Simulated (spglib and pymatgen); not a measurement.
Mg17Al12: cubic, a = 10.4365 Å, b = 10.4365 Å, c = 10.4365 Å, α = 90.00°, β = 90.00°, γ = 90.00°.

### Question
Give the spacings of the planes (-1 0 3) and (3 2 -2) and the angle between them.

### Answer
d(-1 0 3) = 3.300 Å, d(3 2 -2) = 2.531 Å, angle between normals 133.7°; both lie in the zone [-6 7 -2].

### Question
Give the spacings of the planes (-2 0 3) and (111) and the angle between them.

### Answer
d(-2 0 3) = 2.895 Å, d(111) = 6.025 Å, angle between normals 80.8°; both lie in the zone [-3 5 -2].

### Question
Compute d for (213) and (-1 2 1) and their interplanar angle.

### Answer
d(213) = 2.789 Å, d(-1 2 1) = 4.261 Å, angle between normals 70.9°; both lie in the zone [-1 -1 1].

Coordinates from mp-2151 of the Materials Project (computed, not measured). Worked out with spglib and pymatgen to 0.01 Å.
